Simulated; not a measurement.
Space group P-3m1 (No. 164); a = b = 3.238 Å, c = 5.316 Å, α = β = 90.00°, γ = 120.00°

```json
[
 {"atom": "V", "site": "2d", "symmetry": "3m.", "x": "0.3333", "y": "0.6667", "z": "0.2566"},
 {"atom": "O", "site": "1b", "symmetry": "-3m.", "x": "0.0000", "y": "0.0000", "z": "0.5000"},
 {"atom": "O", "site": "2d", "symmetry": "3m.", "x": "0.6667", "y": "0.3333", "z": "0.1426"}
]
```

### Question
List the spots of the zero-order Laue zone for the beam along [210].

### Answer
one of each Friedel pair, out to 0.97 1/Å (kinematic intensities, thin crystal, no double diffraction; above 0.5 % of the strongest):

```json
[
 {"hkl": "002", "g (1/Å)": "0.376", "d (Å)": "2.658", "I (%)": "78"},
 {"hkl": "003", "g (1/Å)": "0.564", "d (Å)": "1.772", "I (%)": "10"},
 {"hkl": "1 -2 0", "g (1/Å)": "0.618", "d (Å)": "1.619", "I (%)": "100"},
 {"hkl": "1 -2 2", "g (1/Å)": "0.723", "d (Å)": "1.383", "I (%)": "20"},
 {"hkl": "1 -2 -2", "g (1/Å)": "0.723", "d (Å)": "1.383", "I (%)": "20"},
 {"hkl": "004", "g (1/Å)": "0.752", "d (Å)": "1.329", "I (%)": "15"},
 {"hkl": "1 -2 3", "g (1/Å)": "0.837", "d (Å)": "1.195", "I (%)": "4.2"},
 {"hkl": "1 -2 -3", "g (1/Å)": "0.837", "d (Å)": "1.195", "I (%)": "4.2"},
 {"hkl": "005", "g (1/Å)": "0.940", "d (Å)": "1.063", "I (%)": "3.5"},
 {"hkl": "1 -2 4", "g (1/Å)": "0.973", "d (Å)": "1.027", "I (%)": "8.0"},
 {"hkl": "1 -2 -4", "g (1/Å)": "0.973", "d (Å)": "1.027", "I (%)": "8.0"}
]
```

The structure was relaxed: PBE, magnetic, in a state not proven the lowest, no dispersion term. This is a model phase: the elements were set into a structure type, and it need not exist. Worked out with spglib and pymatgen to 0.01 Å.
